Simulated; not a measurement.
A model phase of MnSi₂ is cubic.

Simulated powder pattern, Fe Kα, λ = 1.93735 Å (kinematic, ideal powder, no thermal factors, no anomalous dispersion; the 18 strongest lines at most, above 1 %, up to 2θ = 90°):

```json
[
 {"2θ (°)": "35.36", "I/Imax (%)": "75"},
 {"2θ (°)": "59.46", "I/Imax (%)": "100"},
 {"2θ (°)": "71.11", "I/Imax (%)": "28"},
 {"2θ (°)": "89.06", "I/Imax (%)": "17"}
]
```

Task: Index the lines and give the lattice centring and cell parameters.

Result: With 1/d² = (h² + k² + l²)/a², the values of sin²θ stand in the ratios 3 : 8 : 11 : 16. Centring F, a = b = c = 5.525 Å, α = β = γ = 90.00°. Lines: 35.36° (111), 59.46° (220), 71.11° (311), 89.06° (400). The structure behind the pattern has space group Fm-3m (No. 225); the lines alone need not fix it.

The structure was relaxed: r2SCAN, magnetic, in a state not proven the lowest, no dispersion term. The cell is a decorated prototype, which may or may not be a known phase. By spglib and pymatgen, symprec 0.01 Å.
